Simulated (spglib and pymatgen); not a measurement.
An unreduced description of a crystal follows.

```cif
data_Cl6Cs2RbSm
_chemical_formula_sum 'Cl6 Cs2 Rb1 Sm1'
_space_group_name_H-M_alt 'P 1'
_space_group_IT_number 1
_cell_length_a 11.69164
_cell_length_b 14.31928
_cell_length_c 14.31928
_cell_angle_alpha 146.443
_cell_angle_beta 144.736
_cell_angle_gamma 65.905
loop_
_space_group_symop_operation_xyz
  'x, y, z'
loop_
_atom_site_label
_atom_site_type_symbol
_atom_site_fract_x
_atom_site_fract_y
_atom_site_fract_z
_atom_site_occupancy
Cl1 Cl 0.95663 0.07747 0.35020 1
Cl2 Cl 0.49463 0.61547 0.88820 1
Cl3 Cl 0.41863 0.07747 0.81220 1
Cl4 Cl 0.03263 0.15347 0.96420 1
Cl5 Cl 0.49463 0.15347 0.42620 1
Cl6 Cl 0.95663 0.61547 0.88820 1
Cs1 Cs 0.97563 0.61547 0.38820 1
Cs2 Cs 0.47563 0.61547 0.38820 1
Rb1 Rb 0.22563 0.61547 0.88820 1
Sm1 Sm 0.72563 0.61547 0.88820 1
```

Q: Determine the space group and list the independent atoms.

A: Cubic, point group m-3m, Pearson symbol cF40; the primitive cell holds 10 atoms. Sites, in one of the equivalent choices of origin:

Space group Fm-3m (No. 225); a = 11.6916 Å, b = 11.6916 Å, c = 11.6916 Å, α = 90.00°, β = 90.00°, γ = 90.00°

```json
[
 {"atom": "Cs", "site": "8c", "symmetry": "-43m", "x": "0.2500", "y": "0.2500", "z": "0.2500"},
 {"atom": "Rb", "site": "4b", "symmetry": "m-3m", "x": "0.5000", "y": "0.5000", "z": "0.5000"},
 {"atom": "Sm", "site": "4a", "symmetry": "m-3m", "x": "0.0000", "y": "0.0000", "z": "0.0000"},
 {"atom": "Cl", "site": "24e", "symmetry": "4m.m", "x": "0.0000", "y": "0.0000", "z": "0.2310"}
]
```

Coordinates from mp-1112118 of the Materials Project (computed, not measured). By spglib and pymatgen, symprec 0.01 Å.
